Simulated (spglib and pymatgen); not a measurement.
**TlCl structure problem**

```cif
data_Cl4Tl4
_chemical_formula_sum 'Tl4 Cl4'
_space_group_name_H-M_alt 'Fm-3m'
_space_group_IT_number 225
_space_group_name_Hall '-F 4 2 3'
_cell_length_a 6.43910
_cell_length_b 6.43910
_cell_length_c 6.43910
_cell_angle_alpha 90.000
_cell_angle_beta 90.000
_cell_angle_gamma 90.000
loop_
_atom_site_label
_atom_site_type_symbol
_atom_site_symmetry_multiplicity
_atom_site_Wyckoff_symbol
_atom_site_fract_x
_atom_site_fract_y
_atom_site_fract_z
_atom_site_occupancy
Tl1 Tl 4 a 0.00000 0.00000 0.00000 1
Cl1 Cl 4 b 0.50000 0.50000 0.50000 1
```

### Question
With the formal charges Tl +1, Cl -1, give the electrostatic site potentials and the Ewald energy per formula unit.

### Answer
Ewald energy -7.82 eV per TlCl (-754 kJ/mol). Potentials: Tl (4a) -7.82 V, Cl (4b) 7.82 V (zero of potential: the cell average). This is the point-charge term alone, without repulsion, polarisation or covalency.

Structure: Materials Project mp-569639, relaxed with DFT. By spglib and pymatgen, symprec 0.01 Å.
